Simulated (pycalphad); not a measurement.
Source of the numbers: pycalphad with the COST 507 light-alloy database (1999); pressure 1 atm. The data set is of 1999 and partly superseded. The system is extrapolated from its subsystems; higher-order compounds may be missing. Amounts are mole fractions of atoms.

Problem. Give the equilibrium state of Al-5.33Cu-16.24Cr (at.%) at 1210 K.

Solution. AL4CR, fraction 0.684, with no Cu, 20.0 Cr at.%; liquid, fraction 0.272, with 19.6 Cu, 4.4 Cr at.%; AL9CR4_L, fraction 0.044, with no Cu, 30.8 Cr at.%.

Problem. Give the equilibrium state of Al-5.33Cu-16.24Cr (at.%) at 850 K.

Solution. AL4CR, fraction 0.729, with no Cu, 20.0 Cr at.%; ALCU_THETA, fraction 0.163, with 32.7 Cu, no Cr at.%; AL11CR2, fraction 0.108, with no Cu, 15.4 Cr at.%.

Database names, with the compositions (at.%) that they take in these runs: AL9CR4_L: Al 69 Cr 31; AL4CR: Al 80 Cr 20; ALCU_THETA: Al 67 Cu 33; AL11CR2: Al 85 Cr 15. An entry "none" or "no" means that the model of the phase leaves that element out.
